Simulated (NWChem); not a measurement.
# C₅H₅F; SMILES C#C/C(=C/F)C

```xyz
11

C      0.5740     2.6084     0.0000
C      0.2705     1.4363     0.0000
C     -0.1488     0.0719     0.0000
C     -1.6299    -0.2337     0.0000
C      0.7896    -0.8859     0.0000
F      0.4702    -2.1932     0.0000
H      0.8597     3.6354     0.0000
H     -2.1122     0.2009     0.8830
H     -2.1122     0.2009    -0.8830
H     -1.8011    -1.3121     0.0000
H      1.8606    -0.7150     0.0000
```
Atoms are numbered in this order, from 1.

Program: NWChem. Pople sets run with spherical d functions. Coordinates come from a B3LYP/6-31G* (spherical d) optimisation. Absolute isotropic GIAO shieldings of the C sites, static isolated molecule.

```csv
row,"σ, Hartree-Fock/6-31G* (ppm)","σ, BHandHLYP/pcSseg-1 (ppm)"
C5,46.3,16.2
C3,97.2,71.7
C1,118.4,withheld
C2,133.3,103.7
C4,185.8,169.3
```

Task: Fit a straight line of the last column on the one before it, predict the withheld value, and compare with the run.

Result: 
1. Means of the 4 shown rows: x = 115.65, y = 90.23. Slope Σ(x − x̄)(y − ȳ)/Σ(x − x̄)² = 11260/10380 = 1.085; intercept -35.26.
2. The shown rows scatter about the line by 3.34 (root mean square); the largest residual is -5.7, at C2.
3. At x = 118.4 (C1; inside the shown range) the line gives 93.2.
4. The run gives 96.1, +2.9 from the line, 0.9 times the scatter.
